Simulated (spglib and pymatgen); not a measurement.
Total pair distribution g(r) of the ideal crystal, all pairs weighted alike, broadened by a Gaussian of σ = 0.08 Å:

```
r (Å) | g(r)
      1.7 |  0.00
      1.8 | # 0.12
      1.9 | ########## 1.04
      2.0 | ################### 1.89
      2.1 | ######## 0.79
      2.2 | ####### 0.74
      2.3 | ############## 1.43
      2.4 | ###### 0.63
      2.5 | # 0.06
      2.6 |  0.05
      2.7 | ###### 0.66
      2.8 | ################### 1.90
      2.9 | ################## 1.83
      3.0 | ############################## 3.05
      3.1 | ########################## 2.68
      3.2 | ############### 1.58
      3.3 | ############ 1.22
      3.4 | ### 0.27
      3.5 |  0.05
      3.6 | ##### 0.48
      3.7 | ############## 1.42
      3.8 | ######### 0.89
      3.9 | ## 0.24
      4.0 | ## 0.24
      4.1 | ## 0.16
      4.2 | ####### 0.75
      4.3 | ################ 1.63
      4.4 | ####### 0.76
      4.5 | ## 0.17
      4.6 | ##### 0.50
      4.7 | ############## 1.43
      4.8 | ################## 1.82
      4.9 | ############## 1.38
      5.0 | ###### 0.65
      5.1 | ############# 1.31
      5.2 | ######################## 2.45
      5.3 | ########################### 2.70
      5.4 | ############### 1.57
      5.5 | #### 0.42
      5.6 |  0.03
      5.7 |  0.00
      5.8 |  0.01
      5.9 | ## 0.18
      6.0 | ############# 1.30
```

### Question
Pick the candidate that matches the pair distribution.
A) BaBiClO2, Cmcm (No. 63), a = 5.9940 Å, b = 13.3918 Å, c = 5.7839 Å, α = β = γ = 90.00°
B) Ba2TaBiO6, C2/m (No. 12), a = 10.5738 Å, b = 6.1067 Å, c = 6.1669 Å, α = γ = 90.00°, β = 125.28°
C) Ba2LaBiO6, C2/m (No. 12), a = 10.8527 Å, b = 6.2894 Å, c = 6.3225 Å, α = γ = 90.00°, β = 125.06°
D) Ba2BiIrO6, Fm-3m (No. 225), a = b = c = 8.5960 Å, α = β = γ = 90.00°

### Answer
D, Ba2BiIrO6, Fm-3m (No. 225), a = b = c = 8.5960 Å, α = β = γ = 90.00°

Other candidates: Ba2LaBiO6, DFT-relaxed, Materials Project mp-1078409; Ba2TaBiO6, DFT-relaxed, Materials Project mp-545544; BaBiClO2, DFT-relaxed, Materials Project mp-552806.

Structure: Materials Project mp-1095109, relaxed with DFT. Worked out with spglib and pymatgen to 0.01 Å.
